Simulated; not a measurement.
# Dielectric function and optical constants of ZnHg2S3 (model structure)

Aim: the dielectric function of ZnHg2S3 (model structure), and the optical constants that follow from it. The structure is a model built here, which may or may not match a known phase. It was built so: 1 of the 3 Hg atoms of the cell replaced by Zn in the P3_221 structure of HgS.

Program: an electronic-structure code. Level of theory: DFT, PBE, plane-wave PAW, default files, scalar-relativistic, independent-particle optical response without local fields. Results are calculated unless marked as measured.

### 1. The structure

It takes space group C2 (No. 5, monoclinic). The conventional cell has a = 7.088 Å, b = 4.093 Å, c = 9.376 Å, α = 90.00°, β = 90.00°, γ = 90.00°. Hg has 2 S at 2.34 Å nearest. Nearest to Zn lie 2 S at 2.34 Å. S has 2 Hg at 2.34 Å nearest. Nearest to S lie 1 Hg at 2.34 Å and 1 Zn at 2.34 Å. 1 of the 3 Hg atoms of the cell replaced by Zn in the P3_221 structure of HgS. Farther neighbours and most contacts between anions are not listed.

### 2. Relaxation

The structure was built or cut out here, so it is relaxed before any spectrum is computed.

This step: DFT, PBE, plane-wave PAW, default files, scalar-relativistic, relaxation.

File input.yaml:

```yaml
crystal:
  lattice:
    - [4.09253165, 0.0, 0.0]
    - [-2.04626582, 3.54423637, 0.0]
    - [0.0, 0.0, 9.37579747]
  atoms:
    - { symbol: Hg, position: [0.0, 0.7198, 0.33333333] }
    - { symbol: Hg, position: [0.7198, 0.0, 0.66666667] }
    - { symbol: Zn, position: [0.2802, 0.2802, 0.0] }
    - { symbol: S, position: [0.5111, 0.5111, 0.5] }
    - { symbol: S, position: [0.0, 0.4889, 0.83333333] }
    - { symbol: S, position: [0.4889, 0.0, 0.16666667] }
kpoints:
  mp_grid: { grid: [6, 6, 3] }
scf:
  occupations: { method: fermi_dirac, width: 0.05 }
hamiltonian:
  xc: pbe
  pseudopotentials: { kind: paw }
output:
  forces: true
  stress: true
relax:
  f_tol: 0.02
  max_steps: 50
  cell: {}
```

Command:

```sh
$ dft run input.yaml --threads 2 --pin off --max-ram 5120MiB --backend cpu --events-out ev --progress --plain --runs-dir out
```

Numbers of over 12 decimals in the logs are rounded to 6 here.

Output:

```text
Engine: dft, aarch64-unknown-linux-gnu
Pseudopotentials: kind: paw
Pseudopotential: Hg, paw, valence charge 20, recommended cutoff 420 eV (normal), Hg.paw
Pseudopotential: Zn, paw, valence charge 12, recommended cutoff 420 eV (normal), Zn.paw
Pseudopotential: S, paw, valence charge 6, recommended cutoff 420 eV (normal), S.paw
Functional definition: PBE
  parameter kappa = 0.804
  parameter beta = 0.066725
  exchange = pbe_x(kappa = kappa, mu = beta*pi^2/3)
  correlation = pbe_c(beta = beta)
Crystal: 6 atoms, lattice volume = 135.995 Å³
Basis set: ecut = 420 eV, 2647 PW (Γ), exchange–correlation on 60×60×128 points (8 copies of the dense FFT grid, shifted against one another)
Bands: 42, of which v1, the nominal top of the filled ones, is band 35 counted from 1 (34 counted from 0)
Symmetry: 2 space group operations
Space group: C2 (ITA 5), of the structure as read, at distance tolerance 5.1e-5 Å
k-points: 34 of 108 (time reversal used)
Non-local potential: Hg, projectors of the file, l = 0: 3, l = 1: 2, l = 2: 2, l = 3: 1
Non-local potential: Zn, projectors of the file, l = 0: 2, l = 1: 2, l = 2: 3, l = 3: 1
Non-local potential: S, projectors of the file, l = 0: 2, l = 1: 2, l = 2: 2
PAW form: soft (Blöchl's): semilocal exchange-correlation on the pseudo side does not see the compensation charge
PAW one-centre angular grid: Hg, 590 points (default); XC on 64 Gauss nodes
PAW one-centre angular grid: Zn, 590 points (default); XC on 64 Gauss nodes
PAW one-centre angular grid: S, 110 points (default); XC on 64 Gauss nodes
Initial density: superposition of atomic densities (neutral atoms: chi_scale 0, normalization atom), corrected by the library's trained network
Initial wavefunctions: pseudopotential atomic-orbital guess
Functional: x = pbe(κ = 0.804, μ = 0.219515), c = pbe(β = 0.066725)
SCF iter   1: F=—  HF=-33653.363852 eV  |F-HF|=—  |Δ(HF+E_count)|=         —  Δρ=1.64e-3  dr2=5.04e-3  ethr=1.77e-3  ⟨swp⟩=7.1  Hψ=5834  notcnv=0
preconditioner: auto → Resta (q_TF=auto, 2.442 Å⁻¹)  ε∞=6.4  [insulator: Δε(μ)=1.409 eV  Ē_g=10.051 eV  σ=0.050 eV  W_gap=1.00  n_scr=36 (ndim 8)  ℏωp=23.4 eV  f_vac=0.016  D(μ)=0.00/eV (n_scr^D=0)  ε∞_Penn≈6.4]
SCF iter   2: F=—  HF=-33653.365654 eV  |F-HF|=—  |Δ(HF+E_count)|=   1.80e-3  Δρ=7.80e-4  dr2=8.50e-4  ethr=7.20e-6  ⟨swp⟩=2.0  Hψ=2557  notcnv=0  defer=3
SCF iter   3: F=—  HF=-33653.365829 eV  |F-HF|=—  |Δ(HF+E_count)|=   1.75e-4  Δρ=3.24e-4  dr2=1.15e-4  ethr=1.21e-6  ⟨swp⟩=2.0  Hψ=1981  notcnv=0  defer=3
SCF iter   4: F=—  HF=-33653.365845 eV  |F-HF|=—  |Δ(HF+E_count)|=   1.66e-5  Δρ=1.75e-4  dr2=3.38e-5  ethr=1.65e-7  ⟨swp⟩=2.0  Hψ=2136  notcnv=0  defer=3
SCF iter   5: F=—  HF=-33653.365848 eV  |F-HF|=—  |Δ(HF+E_count)|=   3.04e-6  Δρ=4.95e-5  dr2=4.13e-6  ethr=4.83e-8  ⟨swp⟩=2.0  Hψ=2114  notcnv=0  defer=3
SCF iter   6: F=—  HF=-33653.365850 eV  |F-HF|=—  |Δ(HF+E_count)|=   1.56e-6  Δρ=1.48e-5  dr2=3.94e-7  ethr=5.89e-9  ⟨swp⟩=2.0  Hψ=1964  notcnv=0  defer=3
SCF iter   7: F=-33653.365850 eV  HF=-33653.365850 eV  |F-HF|=1.74e-8  |Δ(HF+E_count)|=   2.61e-7  Δρ=4.73e-6  dr2=3.12e-8  ethr=1.43e-10  ⟨swp⟩=4.1  Hψ=4857  notcnv=0
SCF 1 converged in 7 iterations: F = -33653.365850 eV  dr2 = 3.12e-8
  greatest PAW one-centre occupation: 1.000 electrons in one spin orbital (limit 2), on the Hg atom at site 1 (counted from 0), in its partial waves of l = 0
relax step   1: F+E_penalty+E_count = -33653.36585029 eV  Δ(F+E_penalty+E_count) = +0.000e0 eV  max|allowed force component| = 1.341e0 eV/Å  Δτ_max = 0.0000 Å  P = +2.565 GPa  Ω = 135.995 Å³  (7 SCF iters, dr2 threshold 1.00e-7 eV, accepted)
Crystal: 6 atoms, lattice volume = 143.478 Å³
Basis set: ecut = 420 eV, 2769 PW (Γ), exchange–correlation on 60×60×128 points (8 copies of the dense FFT grid, shifted against one another)
Initial density: handed on by an earlier stage of this run
Initial wavefunctions: those handed on with the density
iter 1 solved again at ethr=1.41e-4 eV; its pass at ethr=3.10e-3 eV (dr2=9.86e-2 eV) is discarded
SCF iter   1: F=—  HF=-33653.686715 eV  |F-HF|=—  |Δ(HF+E_count)|=         —  Δρ=9.83e-3  dr2=9.89e-2  ethr=1.41e-4  ⟨swp⟩=1.4  Hψ=6992  notcnv=0
preconditioner: auto → Resta (q_TF=auto, 2.421 Å⁻¹)  ε∞=6.4  [insulator: Δε(μ)=1.363 eV  Ē_g=9.844 eV  σ=0.050 eV  W_gap=1.00  n_scr=36 (ndim 8)  ℏωp=22.8 eV  f_vac=0.026  D(μ)=0.00/eV (n_scr^D=0)  ε∞_Penn≈6.4]
SCF iter   2: F=—  HF=-33653.674397 eV  |F-HF|=—  |Δ(HF+E_count)|=   1.23e-2  Δρ=5.37e-3  dr2=2.44e-2  ethr=1.41e-4  ⟨swp⟩=2.0  Hψ=1659  notcnv=0
SCF iter   3: F=—  HF=-33653.672999 eV  |F-HF|=—  |Δ(HF+E_count)|=   1.40e-3  Δρ=9.93e-4  dr2=1.83e-3  ethr=3.48e-5  ⟨swp⟩=2.6  Hψ=2382  notcnv=0
SCF iter   4: F=—  HF=-33653.673136 eV  |F-HF|=—  |Δ(HF+E_count)|=   1.37e-4  Δρ=6.23e-4  dr2=4.45e-4  ethr=2.62e-6  ⟨swp⟩=2.0  Hψ=2225  notcnv=0
SCF iter   5: F=—  HF=-33653.673071 eV  |F-HF|=—  |Δ(HF+E_count)|=   6.55e-5  Δρ=2.73e-4  dr2=9.81e-5  ethr=6.36e-7  ⟨swp⟩=2.0  Hψ=2304  notcnv=0
SCF iter   6: F=—  HF=-33653.673071 eV  |F-HF|=—  |Δ(HF+E_count)|=   3.43e-7  Δρ=8.90e-5  dr2=1.70e-5  ethr=1.40e-7  ⟨swp⟩=2.0  Hψ=2371  notcnv=0
SCF iter   7: F=—  HF=-33653.673083 eV  |F-HF|=—  |Δ(HF+E_count)|=   1.16e-5  Δρ=2.94e-5  dr2=1.56e-6  ethr=2.43e-8  ⟨swp⟩=2.2  Hψ=2259  notcnv=0
SCF iter   8: F=-33653.673084 eV  HF=-33653.673084 eV  |F-HF|=1.30e-7  |Δ(HF+E_count)|=   1.67e-6  Δρ=7.50e-6  dr2=1.16e-7  ethr=8.57e-10  ⟨swp⟩=4.8  Hψ=5196  notcnv=0
SCF 2 converged in 8 iterations: F = -33653.673084 eV  dr2 = 1.16e-7
relax step   2: F+E_penalty+E_count = -33653.67308433 eV  Δ(F+E_penalty+E_count) = -3.072e-1 eV  max|allowed force component| = 2.317e-1 eV/Å  Δτ_max = 0.1989 Å  P = -0.679 GPa  Ω = 143.478 Å³  energy of the carried Pulay correction = -1.703e-3 eV  (8 SCF iters, dr2 threshold 6.00e-7 eV, accepted)
Crystal: 6 atoms, lattice volume = 141.691 Å³
Basis set: ecut = 420 eV, 2771 PW (Γ), exchange–correlation on 60×60×128 points (8 copies of the dense FFT grid, shifted against one another)
iter 1 solved again at ethr=2.03e-5 eV; its pass at ethr=3.10e-3 eV (dr2=1.42e-2 eV) is discarded
SCF iter   1: F=—  HF=-33653.749526 eV  |F-HF|=—  |Δ(HF+E_count)|=         —  Δρ=3.88e-3  dr2=1.45e-2  ethr=2.03e-5  ⟨swp⟩=2.1  Hψ=7958  notcnv=0
preconditioner: auto → Resta (q_TF=auto, 2.426 Å⁻¹)  ε∞=6.4  [insulator: Δε(μ)=1.316 eV  Ē_g=9.866 eV  σ=0.050 eV  W_gap=1.00  n_scr=36 (ndim 8)  ℏωp=22.9 eV  f_vac=0.016  D(μ)=0.00/eV (n_scr^D=0)  ε∞_Penn≈6.4]
SCF iter   2: F=—  HF=-33653.747471 eV  |F-HF|=—  |Δ(HF+E_count)|=   2.06e-3  Δρ=2.13e-3  dr2=4.46e-3  ethr=2.03e-5  ⟨swp⟩=1.0  Hψ=1428  notcnv=0
[...]
relax step   6: F+E_penalty+E_count = -33653.94453563 eV  Δ(F+E_penalty+E_count) = -6.892e-2 eV  max|allowed force component| = 2.188e-1 eV/Å  Δτ_max = 0.0792 Å  P = -0.330 GPa  Ω = 141.441 Å³  energy of the carried Pulay correction = -1.249e-3 eV  (12 SCF iters, accepted)
relax step   7: F+E_penalty+E_count = -33653.97984242 eV  Δ(F+E_penalty+E_count) = -3.531e-2 eV  max|allowed force component| = 9.117e-2 eV/Å  Δτ_max = 0.0620 Å  P = -0.235 GPa  Ω = 143.403 Å³  energy of the carried Pulay correction = -1.687e-3 eV  (7 SCF iters, dr2 threshold 6.00e-7 eV, accepted)
relax step   8: F+E_penalty+E_count = -33653.98800875 eV  Δ(F+E_penalty+E_count) = -8.166e-3 eV  max|allowed force component| = 2.879e-2 eV/Å  Δτ_max = 0.0674 Å  P = +0.160 GPa  Ω = 143.560 Å³  energy of the carried Pulay correction = -1.721e-3 eV  (7 SCF iters, dr2 threshold 6.00e-7 eV, accepted)
relax step   9: F+E_penalty+E_count = -33653.98849928 eV  Δ(F+E_penalty+E_count) = -4.905e-4 eV  max|allowed force component| = 1.183e-2 eV/Å  Δτ_max = 0.0216 Å  P = -0.071 GPa  Ω = 144.603 Å³  energy of the carried Pulay correction = -1.952e-3 eV  (7 SCF iters, dr2 threshold 1.69e-7 eV, accepted)
relax step  10: F+E_penalty+E_count = -33653.98875211 eV  Δ(F+E_penalty+E_count) = -2.528e-4 eV  max|allowed force component| = 5.816e-3 eV/Å  Δτ_max = 0.0085 Å  P = +0.005 GPa  Ω = 144.432 Å³  energy of the carried Pulay correction = -1.914e-3 eV  (7 SCF iters, dr2 threshold 4.12e-8 eV, accepted)
relax step  11: F+E_penalty+E_count = -33653.99781225 eV  Δ(F+E_penalty+E_count) = -9.060e-3 eV  max|allowed force component| = 6.483e-3 eV/Å  Δτ_max = 0.0000 Å  P = +0.117 GPa  Ω = 144.432 Å³  stress off target by 3.31e-1 GPa  SCF on the basis re-selected at this cell (its energy is not comparable with the rows above)  (8 SCF iters)
relax step  12: F+E_penalty+E_count = -33654.00124810 eV  Δ(F+E_penalty+E_count) = -3.436e-3 eV  max|allowed force component| = 9.000e-3 eV/Å  Δτ_max = 0.0206 Å  P = +0.110 GPa  Ω = 145.455 Å³  energy of the carried Pulay correction = -2.505e-4 eV  (6 SCF iters, dr2 threshold 2.74e-7 eV, accepted)
relax step  13: F+E_penalty+E_count = -33654.00300714 eV  Δ(F+E_penalty+E_count) = -1.759e-3 eV  max|allowed force component| = 5.672e-2 eV/Å  Δτ_max = 0.0708 Å  P = -0.197 GPa  Ω = 149.720 Å³  energy of the carried Pulay correction = -1.348e-3 eV  (8 SCF iters, dr2 threshold 1.32e-7 eV, accepted)
relax step  14: F+E_penalty+E_count = -33654.00564496 eV  Δ(F+E_penalty+E_count) = -2.638e-3 eV  max|allowed force component| = 8.335e-3 eV/Å  Δτ_max = 0.0170 Å  P = +0.039 GPa  Ω = 149.348 Å³  energy of the carried Pulay correction = -1.260e-3 eV  (7 SCF iters, dr2 threshold 2.41e-7 eV, accepted)
relax step  15: F+E_penalty+E_count = -33654.00569339 eV  Δ(F+E_penalty+E_count) = -4.843e-5 eV  max|allowed force component| = 1.111e-2 eV/Å  Δτ_max = 0.0073 Å  P = +0.011 GPa  Ω = 149.756 Å³  energy of the carried Pulay correction = -1.374e-3 eV  (7 SCF iters, dr2 threshold 1.32e-8 eV, accepted)
relax step  16: F+E_penalty+E_count = -33654.00566103 eV  Δ(F+E_penalty+E_count) = +3.236e-5 eV  max|allowed force component| = 6.948e-3 eV/Å  Δτ_max = 0.0125 Å  P = +0.006 GPa  Ω = 150.312 Å³  energy of the carried Pulay correction = -1.525e-3 eV  (10 SCF iters, accepted)
iter 1 solved again at ethr=3.50e-7 eV; its pass at ethr=3.10e-3 eV (dr2=2.45e-4 eV) is discarded
SCF iter   1: F=—  HF=-33654.002496 eV  |F-HF|=—  |Δ(HF+E_count)|=         —  Δρ=3.92e-4  dr2=7.26e-6  ethr=3.50e-7  ⟨swp⟩=3.0  Hψ=9452  notcnv=0
preconditioner: auto → Resta (q_TF=auto, 2.402 Å⁻¹)  ε∞=6.0  [insulator: Δε(μ)=1.584 eV  Ē_g=9.906 eV  σ=0.050 eV  W_gap=1.00  n_scr=34 (ndim 8)  ℏωp=22.3 eV  f_vac=0.036  D(μ)=0.00/eV (n_scr^D=0)  ε∞_Penn≈6.0]
SCF iter   2: F=—  HF=-33654.006087 eV  |F-HF|=—  |Δ(HF+E_count)|=   3.59e-3  Δρ=1.99e-4  dr2=2.06e-6  ethr=1.04e-8  ⟨swp⟩=2.0  Hψ=2325  notcnv=0
SCF iter   3: F=—  HF=-33654.007287 eV  |F-HF|=—  |Δ(HF+E_count)|=   1.20e-3  Δρ=2.61e-5  dr2=2.26e-7  ethr=2.94e-9  ⟨swp⟩=2.0  Hψ=2338  notcnv=0
SCF iter   4: F=—  HF=-33654.007299 eV  |F-HF|=—  |Δ(HF+E_count)|=   1.19e-5  Δρ=5.50e-6  dr2=1.73e-8  ethr=3.23e-10  ⟨swp⟩=2.1  Hψ=2234  notcnv=0
SCF iter   5: F=—  HF=-33654.007300 eV  |F-HF|=—  |Δ(HF+E_count)|=   3.81e-7  Δρ=1.74e-6  dr2=2.99e-9  ethr=2.47e-11  ⟨swp⟩=2.1  Hψ=2180  notcnv=0
SCF iter   6: F=—  HF=-33654.007300 eV  |F-HF|=—  |Δ(HF+E_count)|=   3.87e-8  Δρ=4.84e-7  dr2=5.28e-10  ethr=4.27e-12  ⟨swp⟩=2.0  Hψ=2322  notcnv=0
SCF iter   7: F=—  HF=-33654.007300 eV  |F-HF|=—  |Δ(HF+E_count)|=   2.11e-9  Δρ=1.69e-7  dr2=7.69e-11  ethr=1.00e-12  ⟨swp⟩=2.6  Hψ=2345  notcnv=0
SCF iter   8: F=-33654.007300 eV  HF=-33654.007300 eV  |F-HF|=0.00e0  |Δ(HF+E_count)|=  4.37e-11  Δρ=8.59e-8  dr2=1.51e-11  ethr=1.00e-12  ⟨swp⟩=4.0  Hψ=4265  notcnv=0
SCF 17 converged in 8 iterations: F = -33654.007300 eV  dr2 = 1.51e-11
relax step  17: F+E_penalty+E_count = -33654.00729954 eV  Δ(F+E_penalty+E_count) = -1.639e-3 eV  max|allowed force component| = 6.930e-3 eV/Å  Δτ_max = 0.0000 Å  P = +0.004 GPa  Ω = 150.312 Å³  stress off target by 1.82e-2 GPa  SCF on the basis re-selected at this cell (its energy is not comparable with the rows above)  (8 SCF iters)
basis re-selected at this cell: Δ(F+E_penalty+E_count) = -1.639e-3 eV, ΔP = -0.001 GPa vs the last step (what re-selecting the basis moved, of the pressure what is left beyond the Pulay correction that the steps carried, after the strain that the cell walked since its last selection, with what the two solves' SCF thresholds leave and, on support functions, any second-order correction that the steps lacked; it is no m [...]
SCF converged after 8 iterations
Free energy (F): -33654.007300 eV
Harris-Foulkes:  -33654.007300 eV  (|F-HF|=0.00e0)
Internal energy: -33654.007300 eV  (E = F + TS)
E sigma→0 (E₀):  -33654.007300 eV
Fermi energy:    7.335498 eV
--- Per-component energies (eV) ---
  E_band       = -1053.971365
  E_kinetic    = 1654.657989
  E_local      = -9203.772173  (includes V_loc(G=0)·N_el)
  E_nonlocal   = 845.428470
  E_hartree    = 3890.378899
  E_xc         = -866.851768
  E_vxc        = -835.346251  (∫ρ·V_xc dr)
  E_paw        = -23518.268049  (= ΣΔE_a)
  E_vpaw       = -1295.698545  (= ΣTr[D̂ρ^β])
  E_aug_tail   = 0.001487  (compensation charges beyond the density's cutoff)
  E_ewald      = -6455.582155
  E_smearing   = -0.000000  (= −TS)
  E_closure    = 0.000000  (closes the sum)
  Σ components = -33654.007300   (vs F -33654.007300, Δ=0.00e0)
--- Forces (eV/Å), atoms counted from 1 ---
  atom   1  Hg    -0.00649245    -0.00261430     0.00507277
  atom   2  Hg     0.00098217    -0.00692977    -0.00507277
  atom   3  Zn    -0.00021975    -0.00038062     0.00000000
  atom   4  S      0.00131222     0.00227283     0.00000000
  atom   5  S      0.00032872     0.00491271     0.00504940
  atom   6  S      0.00409017     0.00274104    -0.00504940
  max |Σ_I F_I| component: 1.89e-6 eV/Å
--- Stress (GPa, compression-positive) ---
       -0.002864       0.011897      -0.011930
        0.011897       0.010873       0.006888
       -0.011930       0.006888       0.004309
  P = ⅓ Tr σ = 0.0041 GPa (0.041 kbar)
--- Relaxed structure (15 steps of the walk, 14 accepted, 2 SCFs on fresh bases) ---
  F+E_penalty+E_count = -33654.00729954 eV   max|allowed force component| = 6.930e-3 eV/Å   (the final SCF, on the basis selected at the relaxed cell)
  cell:  # Å, volume = 150.3118 Å³
    - [3.976318, 0.592461, 0.187920]
    - [-1.475073, 3.739823, -0.187920]
    - [0.430516, -0.248558, 9.576532]
  atoms:
    - { symbol: Hg, position: [-0.019665, 0.759860, 0.317455] }
    - { symbol: Hg, position: [0.759860, -0.019665, 0.682545] }
    - { symbol: Zn, position: [0.371572, 0.371572, 3.648731148679225e-18] }
    - { symbol: S, position: [0.563324, 0.563324, 0.5] }
    - { symbol: S, position: [-0.087612, 0.412520, 0.865528] }
    - { symbol: S, position: [0.412520, -0.087612, 0.134472] }
```

Wall time 2.7 min (2 threads of Arm Neoverse V2, shared host); peak memory 0.48 GiB; 5.4 min of CPU time.

Relaxation path:

| step | energy less that of the first step (eV) | largest force component (eV/Å) | pressure (GPa) | volume (Å³) |
| --- | --- | --- | --- | --- |
| 1 | 0.0000 | 1.3408 | 2.56 | 135.99 |
| 2 | -0.3072 | 0.2317 | -0.68 | 143.48 |
| 3 | -0.3813 | 0.3258 | -0.44 | 141.69 |
| 4 | -0.5098 | 0.4430 | 0.04 | 139.05 |
| 5 | -0.4827 | 0.6863 | 1.34 | 138.73 |
| 6 | -0.5787 | 0.2188 | -0.33 | 141.44 |
| 7 | -0.6140 | 0.0912 | -0.23 | 143.40 |
| 8 | -0.6222 | 0.0288 | 0.16 | 143.56 |
| 9 | -0.6226 | 0.0118 | -0.07 | 144.60 |
| 10 | -0.6229 | 0.0058 | 0.00 | 144.43 |
| 11* | -0.6320 | 0.0065 | 0.12 | 144.43 |
| 12 | -0.6354 | 0.0090 | 0.11 | 145.46 |
| 13 | -0.6372 | 0.0567 | -0.20 | 149.72 |
| 14 | -0.6398 | 0.0083 | 0.04 | 149.35 |
| 15 | -0.6398 | 0.0111 | 0.01 | 149.76 |
| 16 | -0.6398 | 0.0069 | 0.01 | 150.31 |
| 17* | -0.6414 | 0.0069 | 0.00 | 150.31 |

Relaxation steps marked * repeat the geometry before them on a plane-wave basis chosen anew for their cell, so energy and pressure can jump there. Relaxation step 5 was tried and not accepted.

The run keeps the 2 symmetry operations that it works with, so distortions that break them were not tested.

| cell as run | before | after | change |
| --- | --- | --- | --- |
| a (Å) | 4.093 | 4.025 | -1.7 % |
| b (Å) | 4.093 | 4.025 | -1.7 % |
| c (Å) | 9.376 | 9.589 | +2.3 % |
| α (°) | 90.00 | 95.00 | +5.6 % |
| β (°) | 90.00 | 85.00 | -5.6 % |
| γ (°) | 120.00 | 103.15 | -14.0 % |
| volume (Å³/atom) | 22.67 | 25.05 | +10.5 % |

The atoms that moved most (Å, as changes of fractional coordinates times the final cell):

| atom | dx | dy | dz | length |
| --- | --- | --- | --- | --- |
| S6 | -0.188 | -0.365 | -0.306 | 0.512 |
| S5 | -0.222 | -0.346 | 0.306 | 0.512 |
| Zn3 | 0.229 | 0.396 | 0.000 | 0.457 |
| S4 | 0.131 | 0.226 | 0.000 | 0.261 |
| Hg2 | 0.195 | -0.054 | 0.163 | 0.260 |
| Hg1 | -0.144 | 0.142 | -0.163 | 0.260 |

Final coordinates:

```xyz
6
Lattice="3.9763 0.5925 0.1879 -1.4751 3.7398 -0.1879 0.4305 -0.2486 9.5765" Properties=species:S:1:pos:R:3 pbc="T T T"
Hg   -1.0624    2.7512    2.8936
Hg    3.3443    0.2070    6.6829
Zn    0.9294    1.6098    0.0000
S     1.6243    2.3162    4.7883
S    -0.5842    1.2757    8.1948
S     1.8274   -0.1167    1.3818
```

The relaxation ends with a largest force component of 0.0069 eV/Å and a pressure of 0.00 GPa.

(Part 1 of 3 ends here.)

[Logs are printed without paths, hosts, clocks, repeated set-up lines and the standing remarks that a program may print on its own settings, such as how far it seeks lower states.]

[Hosts, paths, dates, database ids (printed as entryN), source tags and the programs' standing remarks are cut or masked in the printed files.]
